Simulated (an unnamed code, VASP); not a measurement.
**MgB2: VASP beside the unnamed code**

Aim: how closely do two programs agree when they are given the same cell, functional and k mesh?

Main program and level: unnamed code; plane waves, with VASP 6.6.1 beside it; zone-centre phonons at PBE.

**1. Set-up**

It takes space group P6/mmm (No. 191, hexagonal). The conventional cell has a = 3.077 Å, b = 3.077 Å, c = 3.509 Å, α = 90.00°, β = 90.00°, γ = 120.00°. Nearest to Mg lie 12 B at 2.50 Å. B has 3 B at 1.78 Å and 6 Mg at 2.50 Å nearest. Farther neighbours are not listed.

**2. The unnamed code: zone-centre phonons, PBE**

The unnamed code runs on its default PAW (the set named soft_2) files.

Second derivatives magnify differences that forces hide, and they need a tight electronic threshold.

Contents of input.yaml:

```yaml
crystal:
  lattice:
    - [3.0774643266, 0.0, 0.0]
    - [-1.5387321633, 2.6651622861, 0.0]
    - [0.0, 0.0, 3.5094886349]
  atoms:
    - { symbol: Mg, position: [0.0, 0.0, 0.0] }
    - { symbol: B, position: [0.6666666667, 0.3333333333, 0.5] }
    - { symbol: B, position: [0.3333333333, 0.6666666667, 0.5] }
hamiltonian:
  xc: pbe
  pseudopotentials: { kind: paw }
kpoints:
  mp_grid: { grid: [12, 12, 10] }
scf:
  occupations: { method: gaussian, width: 0.05 }
phonons:
  method: dfpt
  qpoints: [[0, 0, 0]]
```

Started as:

```console
> dft run input.yaml --threads 4 --pin off --max-ram 9216MiB --backend cpu --events-out ev --progress --plain --runs-dir out
```

Numbers of over 12 decimals in the logs are rounded to 6 here.

The log of the run:

```text
zone centre: on kpoints.mp_grid the ground state, and the responses unless they are solved on pairs of k-points, stand on 258 of the mesh's 1440 k-points, reduced under 4 symmetry operations, with k and −k counted as one. Each operation leaves every solved displacement unchanged or reverses it
Engine: dft, aarch64-unknown-linux-gnu
Pseudopotentials: kind: paw
Pseudopotential: Mg, paw, valence charge 10, recommended cutoff 420 eV (normal), Mg.paw
Pseudopotential: B, paw, valence charge 3, recommended cutoff 420 eV (normal), B.paw
Functional definition: PBE
  parameter kappa = 0.804
  parameter beta = 0.066725
  exchange = pbe_x(kappa = kappa, mu = beta*pi^2/3)
  correlation = pbe_c(beta = beta)
Crystal: 3 atoms, lattice volume = 28.785 Å³
Basis set: ecut = 420 eV, 563 PW (Γ), exchange–correlation on 48×48×48 points (8 copies of the dense FFT grid, shifted against one another)
Bands: 12, of which v1, the nominal top of the filled ones, is band 8 counted from 1 (7 counted from 0)
Symmetry: 24 space group operations
k-points: 258 of 1440 (irreducible under 4 space group operations, time reversal used)
Non-local potential: Mg, projectors of the file, l = 0: 3, l = 1: 2, l = 2: 1
Non-local potential: B, projectors of the file, l = 0: 2, l = 1: 2, l = 2: 1
PAW form: soft (Blöchl's): semilocal exchange-correlation on the pseudo side does not see the compensation charge
PAW one-centre angular grid: Mg, 110 points (default); XC on 64 Gauss nodes
PAW one-centre angular grid: B, 110 points (default); XC on 64 Gauss nodes
Initial density: superposition of atomic densities (neutral atoms: chi_scale 0, normalization atom), corrected by the library's trained network
Initial wavefunctions: pseudopotential atomic-orbital guess
Functional: x = pbe(κ = 0.804, μ = 0.219515), c = pbe(β = 0.066725)
SCF iter   1: F=—  HF=-2236.019744 eV  |F-HF|=—  |Δ(HF+E_count)|=         —  Δρ=1.35e-3  dr2=4.98e-4  ethr=1.77e-3  ⟨swp⟩=5.3  Hψ=16720  notcnv=0
preconditioner: auto → none  [insulator: Δε(μ)=0.097 eV  Ē_g=11.215 eV  σ=0.050 eV  W_gap=0.71  n_scr=8 (ndim 8)  ℏωp=19.6 eV  f_vac=0.000  D(μ)=0.32/eV (n_scr^D=0)  ε∞_Penn≈4.0]
SCF iter   2: F=—  HF=-2236.020450 eV  |F-HF|=—  |Δ(HF+E_count)|=   7.06e-4  Δρ=6.18e-4  dr2=5.77e-5  ethr=3.11e-6  ⟨swp⟩=2.0  Hψ=6807  notcnv=0
SCF iter   3: F=—  HF=-2236.020478 eV  |F-HF|=—  |Δ(HF+E_count)|=   2.78e-5  Δρ=2.00e-4  dr2=5.70e-6  ethr=3.61e-7  ⟨swp⟩=2.2  Hψ=4268  notcnv=0
SCF iter   4: F=—  HF=-2236.020483 eV  |F-HF|=—  |Δ(HF+E_count)|=   4.30e-6  Δρ=3.06e-5  dr2=1.11e-7  ethr=3.56e-8  ⟨swp⟩=2.2  Hψ=4237  notcnv=0
SCF iter   5: F=—  HF=-2236.020483 eV  |F-HF|=—  |Δ(HF+E_count)|=   3.49e-7  Δρ=3.00e-6  dr2=9.25e-10  ethr=6.95e-10  ⟨swp⟩=2.0  Hψ=5035  notcnv=0
SCF iter   6: F=—  HF=-2236.020483 eV  |F-HF|=—  |Δ(HF+E_count)|=  9.60e-10  Δρ=2.50e-7  dr2=6.34e-12  ethr=1.00e-12  ⟨swp⟩=4.4  Hψ=15515  notcnv=0
SCF iter   7: F=-2236.020483 eV  HF=-2236.020483 eV  |F-HF|=4.55e-13  |Δ(HF+E_count)|=  3.64e-12  Δρ=2.44e-8  dr2=1.31e-13  ethr=1.00e-12  ⟨swp⟩=4.9  Hψ=11258  notcnv=0
SCF 1 converged in 7 iterations: F = -2236.020483 eV  dr2 = 1.31e-13
  greatest PAW one-centre occupation: 1.000 electrons in one spin orbital (limit 2), on the Mg atom at site 0 (counted from 0), in its partial waves of l = 0
DFPT response loops at Γ: preconditioner auto → Kerker (q_TF=auto, 2.474 Å⁻¹) (partly filled bands, converged f_vac=0.000); β = 1.00, the filter's whole step (`scf.mixing.beta` (0.50) is not read by the response loops under this deck's `scf.mixing.preconditioner`; to damp them name `kerker` or `kerker_dos`, under which they read `scf.mixing.beta`, and type it under 1.00, their step now; both keys bind the ground state too); Broyden in place of MSR1
SCF converged after 7 iterations
Free energy (F): -2236.020483 eV
Harris-Foulkes:  -2236.020483 eV  (|F-HF|=4.55e-13)
Internal energy: -2236.020053 eV  (E = F + TS)
E sigma→0 (E₀):  -2236.020268 eV
Entropy (-TS):   -0.000430 eV (-0.143 meV/atom)
Fermi energy:    9.263011 eV
--- Per-component energies (eV) ---
  E_band       = -291.965853
  E_kinetic    = 174.017857
  E_local      = -1517.292351  (includes V_loc(G=0)·N_el)
  E_nonlocal   = 118.100394
  E_hartree    = 540.145888
  E_xc         = -94.242468
  E_vxc        = -115.037970  (∫ρ·V_xc dr)
  E_paw        = -448.951028  (= ΣΔE_a)
  E_vpaw       = -32.045546  (= ΣTr[D̂ρ^β])
  E_aug_tail   = -0.000012  (compensation charges beyond the density's cutoff)
  E_ewald      = -1007.798332
  E_smearing   = -0.000430  (= −TS)
  E_closure    = 0.000000  (closes the sum)
  Σ components = -2236.020483   (vs F -2236.020483, Δ=0.00e0)
--- Band table (eV; the first three rows and the last of 258) ---
  k-point 0: bands = [... 4 lower, -3.1483, 6.3888, 9.6648, 9.6648, 11.0297, 15.6344, 15.6344, 17.4507]
  k-point 1: bands = [... 4 lower, -3.0609, 5.7191, 9.6983, 9.6983, 11.9030, 15.6630, 15.6630, 17.4352]
  k-point 2: bands = [... 4 lower, -2.8092, 4.4419, 9.7885, 9.7885, 13.7873, 15.7406, 15.7406, 17.3945]
  k-point 257: bands = [... 4 lower, 1.0486, 4.3993, 5.3146, 5.3589, 9.2456, 14.0872, 18.7821, 19.7615]
--- Phonons (Γ-DFPT): 4 representative perturbations + reference, on 258 of 1440 k-points (Σ response iterations 12) ---
  k mesh reduced under 4 symmetry operations, with k and −k counted as one. Each operation leaves every solved displacement unchanged or reverses it
  ASR residual: 1.843e-5 → 0.000e0 eV/Å²; symmetrization residual: 1.639e-6 eV/Å²
  ASR residual per site (eV/Å²): 1.84e-5 2.35e-6 2.35e-6
  Γ frequencies (cm⁻¹): 0.00 0.00 0.00 336.43 336.43 402.29 686.73 712.25 712.25
  non-analytic LO–TO correction: not included (Born effective charges unavailable; polar crystals: no LO–TO splitting at Γ)
--- Phonons (arbitrary-q DFPT): 1 explicit q-point ---
  q = [0, 0, 0] (of the zone-centre solve; hermiticity 2.91e-7, symmetrization 2.95e-14): 0.00 0.00 0.00 336.43 336.43 402.29 686.73 712.25 712.25
  sum rule: each row above includes the acoustic sum rule's correction from the zone centre's row sums; it moved no ω² by more than (0.45 cm⁻¹)²
```

Wall time 8.4 s (4 threads of Arm Neoverse V1, shared host); peak memory 0.54 GiB; 31 s of CPU time.

In the SCF lines HF is the Harris–Foulkes energy and dr2 the Hartree energy of the density residual, in eV; the loop may stop once dr2 is under the threshold and the program's other checks hold. Hψ counts applications of the Hamiltonian.

**3. VASP: zone-centre phonons, PBE**

The same cell, functional, mesh and smearing now go to VASP, with its own data sets and cutoff.

Lines of VASP's logs that name or quote its potential files are left out.

Contents of INCAR:

```
SYSTEM = MgB2
PREC = Accurate
ENCUT = 450
EDIFF = 1E-08
NELM = 100
ISMEAR = 0
SIGMA = 0.05
LREAL = .FALSE.
ALGO = Normal
GGA = PE
NBANDS = 10
LORBIT = 11
LWAVE = .FALSE.
LCHARG = .FALSE.
KPAR = 4
IBRION = 8
ISIF = 2
```

Contents of POSCAR:

```
MgB2
1.0
    3.0774643266      0.0000000000      0.0000000000
   -1.5387321633      2.6651622861      0.0000000000
    0.0000000000      0.0000000000      3.5094886349
Mg B
1 2
Direct
    0.0000000000      0.0000000000      0.0000000000
    0.6666666667      0.3333333333      0.5000000000
    0.3333333333      0.6666666667      0.5000000000
```

Contents of KPOINTS:

```
Automatic mesh
0
Gamma
12 12 10
0 0 0
```

PAW data sets: Mg and B (PBE family, release 64).

Started as:

```console
> mpirun -np 4 vasp_std
```

The log of the run:

```text
[banner, memory and clock lines left out]
running    4 mpi-ranks, on    1 nodes
 distrk:  each k-point on    1 cores,    4 groups
 distr:  one band on    1 cores,    1 groups

 POSCAR found type information on POSCAR MgB
 POSCAR found :  2 types and       3 ions
 LDA part: xc-table for (Slater+PW92), standard interpolation
 POSCAR, INCAR and KPOINTS ok, starting setup
 FFT: planning ... GRIDC
 FFT: planning ... GRID_SOFT
 FFT: planning ... GRID
 WAVECAR not read
 entering main loop
       N       E                     dE             d eps       ncg     rms          rms(c)
DAV:   1     0.204216051454E+01    0.20422E+01   -0.35971E+03  2464   0.598E+02
DAV:   2    -0.165657624587E+02   -0.18608E+02   -0.17774E+02  2996   0.102E+02
DAV:   3    -0.170112844024E+02   -0.44552E+00   -0.44449E+00  2906   0.136E+01
DAV:   4    -0.170123569827E+02   -0.10726E-02   -0.10725E-02  2974   0.711E-01
DAV:   5    -0.170123600936E+02   -0.31110E-05   -0.31104E-05  2768   0.370E-02    0.524E+00
DAV:   6    -0.155759141855E+02    0.14364E+01   -0.19426E+00  2524   0.679E+00    0.255E+00
DAV:   7    -0.153273044115E+02    0.24861E+00   -0.11060E+00  2594   0.509E+00    0.776E-01
DAV:   8    -0.153281514230E+02   -0.84701E-03   -0.14119E-01  2484   0.206E+00    0.424E-01
DAV:   9    -0.153189860005E+02    0.91654E-02   -0.24289E-02  2462   0.764E-01    0.622E-02
DAV:  10    -0.153189507362E+02    0.35264E-04   -0.12368E-03  2960   0.214E-01    0.270E-02
DAV:  11    -0.153189426859E+02    0.80503E-05   -0.12050E-04  2560   0.614E-02    0.695E-03
DAV:  12    -0.153189390524E+02    0.36334E-05   -0.14771E-05  2568   0.195E-02    0.991E-04
DAV:  13    -0.153189391134E+02   -0.60959E-07   -0.20543E-07  2868   0.353E-03    0.552E-04
DAV:  14    -0.153189391005E+02    0.12943E-07   -0.39815E-08  2566   0.107E-03    0.107E-04
DAV:  15    -0.153189391025E+02   -0.20524E-08   -0.12262E-09  1400   0.232E-04
   1 F= -.15318939E+02 E0= -.15318738E+02  d E =-.402734E-03
 Linear response reoptimize wavefunctions to high precision
DAV:   1    -0.153189391022E+02    0.26654E-09   -0.26399E-10  1640   0.973E-05
DAV:   2    -0.153189391022E+02   -0.68212E-12   -0.14254E-11  1306   0.304E-05
 Linear response DOF=           4
 Linear response progress:
  Degree of freedom:   1/  4
       N       E                     dE             d eps       ncg     rms          rms(c)
RMM:   1    -0.187109264657E-02   -0.18711E-02   -0.20649E-03 10387   0.339E-01
RMM:   2    -0.172712698516E-02    0.14397E-03   -0.92144E-05  8173   0.630E-02    0.262E-02
RMM:   3    -0.171954263038E-02    0.75844E-05   -0.77831E-06  8406   0.178E-02    0.148E-02
RMM:   4    -0.172890897480E-02   -0.93663E-05   -0.88858E-06  8168   0.187E-02    0.255E-03
RMM:   5    -0.172948171397E-02   -0.57274E-06   -0.24606E-07  8395   0.400E-03    0.214E-04
RMM:   6    -0.172953413092E-02   -0.52417E-07   -0.12315E-09  8614   0.198E-04    0.106E-04
RMM:   7    -0.172965742367E-02   -0.12329E-06   -0.52637E-10  8831   0.936E-05    0.692E-06
RMM:   8    -0.172966991070E-02   -0.12487E-07   -0.66050E-10  8977   0.194E-05    0.322E-06
RMM:   9    -0.172967373253E-02   -0.38218E-08   -0.59376E-10  8145   0.140E-05    0.254E-07
 first order change of Fermi-energy   0.17737E-04
 force on displaced ion       1 direction 1 :  -4.784  -0.000   0.000
 Linear response progress:
  Degree of freedom:   2/  4
       N       E                     dE             d eps       ncg     rms          rms(c)
RMM:   1    -0.319827166607E-02   -0.31983E-02    0.12300E-02  4611   0.545E-01
RMM:   2    -0.317511720602E-02    0.23154E-04   -0.10029E-04  3616   0.689E-02    0.549E-02
RMM:   3    -0.307202046565E-02    0.10310E-03   -0.10154E-04  3568   0.514E-02    0.231E-02
RMM:   4    -0.309193096964E-02   -0.19911E-04   -0.37158E-05  3607   0.309E-02    0.460E-03
RMM:   5    -0.309100606705E-02    0.92490E-06   -0.72625E-07  3652   0.744E-03    0.357E-04
RMM:   6    -0.309127253202E-02   -0.26646E-06   -0.36448E-09  3705   0.404E-04    0.198E-04
RMM:   7    -0.309140056959E-02   -0.12804E-06   -0.10335E-09  3767   0.187E-04    0.137E-05
RMM:   8    -0.309142111323E-02   -0.20544E-07   -0.18942E-10  3879   0.223E-05    0.769E-06
RMM:   9    -0.309144150465E-02   -0.20391E-07   -0.17654E-10  3769   0.136E-05    0.342E-07
RMM:  10    -0.309144213722E-02   -0.63257E-09   -0.15848E-10  2630   0.718E-06    0.176E-07
 first order change of Fermi-energy   0.42118E-04
 force on displaced ion       1 direction 3 :   0.000  -0.000  -6.830
 Linear response progress:
  Degree of freedom:   3/  4
       N       E                     dE             d eps       ncg     rms          rms(c)
RMM:   1    -0.461243143522E-01   -0.46124E-01    0.68138E-03 20088   0.115E+00
RMM:   2    -0.444839370970E-01    0.16404E-02   -0.71391E-04 14088   0.202E-01    0.171E-01
RMM:   3    -0.444237430854E-01    0.60194E-04   -0.47543E-04 13825   0.125E-01    0.850E-02
RMM:   4    -0.450867021712E-01   -0.66296E-03   -0.37276E-04 13927   0.108E-01    0.118E-02
RMM:   5    -0.451000501699E-01   -0.13348E-04   -0.12121E-06 14980   0.106E-02    0.963E-04
RMM:   6    -0.451004535042E-01   -0.40333E-06   -0.90667E-08 15060   0.861E-04    0.448E-04
RMM:   7    -0.450985424048E-01    0.19111E-05   -0.50954E-08 15732   0.489E-04    0.663E-05
RMM:   8    -0.450989940267E-01   -0.45162E-06   -0.47188E-08 15885   0.143E-04    0.252E-05
RMM:   9    -0.450986838891E-01    0.31014E-06   -0.21478E-08 15878   0.975E-05    0.229E-06
RMM:  10    -0.450986787921E-01    0.50971E-08   -0.17912E-08 15946   0.641E-05    0.612E-07
 first order change of Fermi-energy  -0.27293E-04
 force on displaced ion       2 direction 1 : -11.478  -0.003   0.000
 Linear response progress:
  Degree of freedom:   4/  4
       N       E                     dE             d eps       ncg     rms          rms(c)
RMM:   1    -0.412387039258E-01   -0.41239E-01    0.42620E-02  6729   0.109E+00
RMM:   2    -0.416494010238E-01   -0.41070E-03   -0.35056E-04  5074   0.123E-01    0.124E-01
RMM:   3    -0.414997610501E-01    0.14964E-03   -0.37970E-04  4887   0.109E-01    0.561E-02
RMM:   4    -0.418188612637E-01   -0.31910E-03   -0.18826E-04  5103   0.738E-02    0.130E-02
RMM:   5    -0.418135542957E-01    0.53070E-05   -0.33656E-06  5297   0.135E-02    0.188E-03
RMM:   6    -0.418119546202E-01    0.15997E-05   -0.73883E-08  5481   0.172E-03    0.839E-04
RMM:   7    -0.418047479738E-01    0.72066E-05   -0.24048E-08  5228   0.947E-04    0.531E-05
RMM:   8    -0.418051594653E-01   -0.41149E-06   -0.13999E-08  5768   0.116E-04    0.190E-05
RMM:   9    -0.418051457736E-01    0.13692E-07   -0.15450E-08  5663   0.691E-05    0.204E-06
RMM:  10    -0.418051403664E-01    0.54072E-08   -0.17597E-08  5377   0.524E-05    0.382E-07
 first order change of Fermi-energy   0.13189E-03
 force on displaced ion       2 direction 3 :   0.000   0.000 -11.074
 Linear response finished
```

(Part 1 of 2 ends here.)

[Lines on the potential files, build, host, timing and source positions are cut from VASP's logs without a mark.]

[Logs are printed without paths, hosts, clocks, repeated set-up lines and the standing remarks that a program may print on its own settings, such as how far it seeks lower states.]

[Hosts, paths, dates, database ids (printed as entryN), source tags and the programs' standing remarks are cut or masked in the printed files.]
